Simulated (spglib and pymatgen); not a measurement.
Ti$_{4}$Bi$_{2}$O$_{11}$ in C2/m

Space group C2/m (No. 12); a = 14.724 Å, b = 3.782 Å, c = 10.159 Å, α = γ = 90.00°, β = 132.78°

```csv
atom,site,symmetry,x,y,z
Ti,4i,m,0.3812,0.0000,0.4679
Ti,4i,m,0.1626,0.5000,0.2175
Bi,4i,m,0.1097,0.0000,0.8592
O,4i,m,0.2088,0.5000,0.0499
O,4i,m,0.1258,0.5000,0.3551
O,4i,m,0.4363,0.0000,0.3306
O,4i,m,0.2009,0.0000,0.2395
O,4i,m,0.1446,0.0000,0.5705
O,2b,2/m,0.0000,0.5000,0.0000
```

Problem. Expand the sites to the full conventional cell.

Solution. 34 atoms, in fractional coordinates:

| atom | x | y | z |
|---|---|---|---|
| Ti | 0.1188 | 0.5000 | 0.5321 |
| Ti | 0.3812 | 0.0000 | 0.4679 |
| Ti | 0.6188 | 0.0000 | 0.5321 |
| Ti | 0.8812 | 0.5000 | 0.4679 |
| Ti | 0.1626 | 0.5000 | 0.2175 |
| Ti | 0.3374 | 0.0000 | 0.7825 |
| Ti | 0.6626 | 0.0000 | 0.2175 |
| Ti | 0.8374 | 0.5000 | 0.7825 |
| Bi | 0.1097 | 0.0000 | 0.8592 |
| Bi | 0.3903 | 0.5000 | 0.1408 |
| Bi | 0.6097 | 0.5000 | 0.8592 |
| Bi | 0.8903 | 0.0000 | 0.1408 |
| O | 0.2088 | 0.5000 | 0.0499 |
| O | 0.2912 | 0.0000 | 0.9501 |
| O | 0.7088 | 0.0000 | 0.0499 |
| O | 0.7912 | 0.5000 | 0.9501 |
| O | 0.1258 | 0.5000 | 0.3551 |
| O | 0.3742 | 0.0000 | 0.6449 |
| O | 0.6258 | 0.0000 | 0.3551 |
| O | 0.8742 | 0.5000 | 0.6449 |
| O | 0.0637 | 0.5000 | 0.6694 |
| O | 0.4363 | 0.0000 | 0.3306 |
| O | 0.5637 | 0.0000 | 0.6694 |
| O | 0.9363 | 0.5000 | 0.3306 |
| O | 0.2009 | 0.0000 | 0.2395 |
| O | 0.2991 | 0.5000 | 0.7605 |
| O | 0.7009 | 0.5000 | 0.2395 |
| O | 0.7991 | 0.0000 | 0.7605 |
| O | 0.1446 | 0.0000 | 0.5705 |
| O | 0.3554 | 0.5000 | 0.4295 |
| O | 0.6446 | 0.5000 | 0.5705 |
| O | 0.8554 | 0.0000 | 0.4295 |
| O | 0.0000 | 0.5000 | 0.0000 |
| O | 0.5000 | 0.0000 | 0.0000 |

Coordinates from mp-28962 of the Materials Project (computed, not measured). (spglib and pymatgen; tolerance 0.01 Å.)
